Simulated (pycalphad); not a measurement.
## Effect of Al content in Cr-Al

CALPHAD calculation (pycalphad, COST 507 light-alloy database (1999)), 1 atm. The database dates from 1999; later assessments differ in places, in temperatures and in the compounds included. Phase fractions are per mole of atoms. Kinetics are ignored, which matters at the lower temperatures.

### Question
One of these alloys has its liquidus at 1125 °C, its solidus at 941 °C, and holds AL4CR 0.83, AL11CR2 0.17 at 402 °C. Which?
(A) Cr-11.61Al (wt.%)
(B) Cr-8.48Al (wt.%)
(C) Cr-68.59Al (wt.%)
(D) Cr-44.39Al (wt.%)
(E) Cr-26.02Al (wt.%)
(F) Cr-18.41Al (wt.%)

### Answer
C, Cr-68.59Al (wt.%). The others: Cr-8.48Al (wt.%), liquidus 1869, solidus 1833; Cr-11.61Al (wt.%), liquidus 1839, solidus 1768; Cr-18.41Al (wt.%), liquidus 1758, solidus 1604; Cr-26.02Al (wt.%), liquidus 1650, solidus 1407; Cr-44.39Al (wt.%), liquidus 1344, solidus 1324

Database names, with the compositions (at.%) that they take in these runs: AL4CR: Al 80 Cr 20; AL11CR2: Al 85 Cr 15.
